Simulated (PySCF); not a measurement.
Gas-phase reaction: 3 C₂HF₅ + C₃H₆ (cyclic) → 3 CH₂FCF₃ + 3 CHF

Energies from PySCF, thermal terms from the rigid-rotor harmonic-oscillator model, ideal gas at 1 bar. † marks an energy on the PBE0/def2-TZVP geometry and frequencies; other levels use their own. MP2 freezes the core. 6-31G* has spherical d functions here. All species are closed-shell singlets. B3LYP is the form with VWN-RPA correlation. CHF: computed as isolated molecules; such fragments, hydroxides, amides, oligomers or adducts are transient or little studied in the gas. MP2 isn't extrapolated to the basis-set limit.

```csv
level,"ΔH°(298 K), kJ"
B3LYP/6-31G*,[?]
B3LYP/def2-TZVP†,972
M06-2X/def2-TZVP†,1036
MP2/def2-TZVPP†,1076
PBE0/def2-QZVP†,1065
PBE0/def2-TZVP,[?]
r2SCAN/def2-TZVP†,[?]
ωB97M-V/def2-TZVP†,1003
ωB97X-V/def2-TZVP†,[?]
```

### Question
Fill in the missing entries.

### Answer

- B3LYP/6-31G*, ΔH°(298 K), kJ: 1033
- PBE0/def2-TZVP, ΔH°(298 K), kJ: 1069
- r2SCAN/def2-TZVP†, ΔH°(298 K), kJ: 1075
- ωB97X-V/def2-TZVP†, ΔH°(298 K), kJ: 1023
